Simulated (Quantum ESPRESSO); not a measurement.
Ba2MgH6, space group P-3m1 (No. 164):

```
CELL_PARAMETERS angstrom
      5.71782     0.00000     0.00000
     -2.85891     4.95178     0.00000
      0.00000     0.00000     4.53831
ATOMIC_POSITIONS crystal
  Ba 0.66667 0.33333 0.26704
  Ba 0.33333 0.66667 0.73296
  Mg 0.00000 0.00000 0.00000
  H  0.82964 0.65927 0.77533
  H  0.17037 0.34073 0.22467
  H  0.34073 0.17036 0.77533
  H  0.65927 0.82963 0.22467
  H  0.82964 0.17036 0.77533
  H  0.17037 0.82963 0.22467
```
Geometry: a computed entry of the Materials Project; it was not checked against measured cells. It is Ba2MgH6 in P-3m1; whether this form has been observed was not checked. Stability against distortions was not tested.

```csv
site,Wyckoff letter,site symmetry
Ba,d,3m
Mg,a,-3m
H,i,m
```

Cores are frozen. Against all-electron runs on small test molecules, this scheme's |Vzz| missed by −3 to +1 % on H. Ba, Mg had no test against all-electron runs. Spin–orbit coupling is left out, a limit on Ba.

Q: Where does symmetry force the field gradient to vanish or to be axial, and what does PBE PAW (JTH datasets; density from pw.x of a modified build of Quantum ESPRESSO, gradients reconstructed from it by a script) give?

A: 
| site | by symmetry | Vzz (a.u.) | η_Q |
|---|---|---|---|
| Ba | axial, η = 0 (an axis of order 3 or more) | -0.412 | 0.00 |
| Mg | axial, η = 0 (an axis of order 3 or more) | 0.091 | 0.00 |
| H | η is free | 0.027 | 0.23 |
